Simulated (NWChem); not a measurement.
```csv
,SMILES,formula,geometry optimised at
A,[Se](SC)Cl,CH3ClSSe,PBE0/def2-SVP
B,[Cl][Sc]([Cl])[CH3],CH3Cl2Sc,PBE0/def2-SVP
C,S(C)[Se]I,CH3ISSe,PBE0/def2-SVP
D,[OH][Li],LiOH,PBE0/def2-SVP
```

Question: Rank by vertical ionisation energy (ΔSCF), lowest first, as NWChem gives it at PBE/def2-SVP; def2 core potentials past Kr. Flexible species stand in one conformer each, which need not be the lowest.

Answer: C (8.28 eV), A (8.66 eV), D (9.15 eV), B (9.53 eV)
